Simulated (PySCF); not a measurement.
Gas-phase reaction: 2 TiCl₃NH₂ + 6 NH₂ → 2 Ti(NH₂)₄ + 3 Cl₂

Method: PySCF energies plus ideal-gas RRHO corrections (1 bar). † marks an energy on the PBE0/def2-TZVP geometry and frequencies; other levels use their own. MP2 freezes the core. 6-31G* has spherical d functions here. Open shells (unrestricted): NH₂ (multiplicity 2); the rest are closed-shell singlets. B3LYP is the form with VWN-RPA correlation. TiCl₃NH₂, Ti(NH₂)₄: computed as isolated molecules; such fragments, hydroxides, amides, oligomers or adducts are transient or little studied in the gas. MP2 isn't extrapolated to the basis-set limit; its ΔH°(298 K) is -201.8 kJ in def2-SVP and -330.8 kJ in def2-TZVPP. The harmonic model lacks anharmonicity and excited electronic states, which grow with temperature; levels with a mode under 35 cm⁻¹ are left out. Soft modes under 120 cm⁻¹ make the harmonic entropy rough for TiCl₃NH₂.

ΔH° and ΔS° at 298 K: B3LYP/6-31G* -263 kJ, -504 J/K; BLYP/def2-TZVP† -305 kJ, -505 J/K; MP2/def2-SVP† -202 kJ, -505 J/K; MP2/def2-TZVPP† -331 kJ, -505 J/K; PBE0/def2-SVP† -257 kJ, -505 J/K.

Task: With the heat capacities included, give log10 K (1 bar) at 800, 1000, 1400, 1600, 1800 K from B3LYP/6-31G*, BLYP/def2-TZVP†, MP2/def2-SVP†, MP2/def2-TZVPP†, PBE0/def2-SVP†.

Result: 
| T (K) | B3LYP/6-31G* | BLYP/def2-TZVP† | MP2/def2-SVP† | MP2/def2-TZVPP† | PBE0/def2-SVP† |
|---|---|---|---|---|---|
| 800 | -8.7 | -6.0 | -12.8 | -4.4 | -9.2 |
| 1000 | -11.9 | -9.7 | -15.1 | -8.4 | -12.3 |
| 1400 | -15.3 | -13.8 | -17.6 | -12.8 | -15.6 |
| 1600 | -16.2 | -14.9 | -18.3 | -14.1 | -16.5 |
| 1800 | -17.0 | -15.8 | -18.8 | -15.1 | -17.2 |
